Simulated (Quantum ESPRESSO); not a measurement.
```xyz
4
Lattice="4.4048 0.0000 0.0000 -2.2024 3.8146 0.0000 0.0000 0.0000 6.4735" Properties=species:S:1:pos:R:3 pbc="T T T"
Ba     2.2024     1.2715     3.1439
Ba     0.0000     2.5431     6.3806
O      2.2024     1.2715     5.7571
O      0.0000     2.5431     2.5204
```
The cell was made here from a computed Materials Project entry: strained by -2 % along the unique axis and by +1 % across it, atoms relaxed (PBE without dispersion, pw.x of a modified build of Quantum ESPRESSO, symmetry kept). The parent is BaO in P6₃mc; whether this form has been observed was not checked. Stability against distortions was not tested.

A lattice sum over point charges, one formal value an element (Ba +2, O -2), with no Sternheimer factor, costs far less than a self-consistent run. Taken along the main axis of each site's self-consistent tensor, it gives:

| site | V along that axis, point charges (a.u.) |
|---|---|
| Ba (atoms 1, 2) | 0.005 |
| O (atoms 3, 4) | -0.005 |

Question: How do the values of a PBE PAW density (pw.x of Quantum ESPRESSO, JTH datasets) with the all-electron reconstruction of Petrilli and co-workers compare?

Answer: 
```tsv
site	Vzz, PAW (a.u.)	PAW over point charges
Ba	0.479	94
O	0.053	-10
```
Along that axis the sign differs on O.  Cores are frozen. Against all-electron runs on small test molecules, this scheme's |Vzz| missed by −2 to +6 % on O. Ba had no test against all-electron runs. Spin–orbit coupling is left out, a limit on Ba.
